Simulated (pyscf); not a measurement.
Thermochemistry of product channels of `[OH][AlH2]` + `[CH3]` [doublet] on the doublet surface, in eV, from ωB97M-D3(BJ)/def2-TZVP energies (ideal gas, 1 atm, RRHO with modes under 100 cm⁻¹ raised to 100, one conformer, R ln 2 for chiral ones without a mode under 150 cm⁻¹). PySCF, gas phase, ωB97X-D3(BJ)/def2-SVP geometries.

```tsv
products	ΔE	ΔH(298 K)	ΔG(298 K)	ΔG(1200 K)
`[O]` [triplet] + `[CH3][AlH2]` + `[H]` [doublet]	+6.58	+6.40	+6.12	+5.18
`[CH3][Al][OH]` [doublet] + `[H][H]`	-0.75	-0.68	-0.62	-0.52
`[CH3][AlH][OH]` + `[H]` [doublet]	+0.05	+0.04	+0.15	+0.39
`[O][AlH2]` [doublet] + `[CH4]`	+0.49	+0.56	+0.61	+0.83
`[OH]` [doublet] + `[AlH3]` + `[CH2]` [triplet]	+6.98	+6.72	+6.31	+5.05
`[OH][Al]` [singlet] + `[CH4]` + `[H]` [doublet]	+0.52	+0.58	+0.34	-0.39
`[CH3][AlH][O]` [doublet] + `[H][H]`	+0.72	+0.68	+0.74	+0.84
`[OH][AlH]` [doublet] + `[CH4]`	-1.00	-0.82	-0.79	-0.61
`[OH2]` + `[AlH2]` [doublet] + `[CH2]` [triplet]	+5.56	+5.43	+4.97	+3.60
```

The channel to HO–Al [singlet] + CH₄ + H• turns favourable between 298 and 1200 K (ΔG from +0.34 eV to -0.39 eV).

These are energies of the channels, which say nothing of barriers. Left out: orbital degeneracy and the spin-orbit lowering of OH, O.
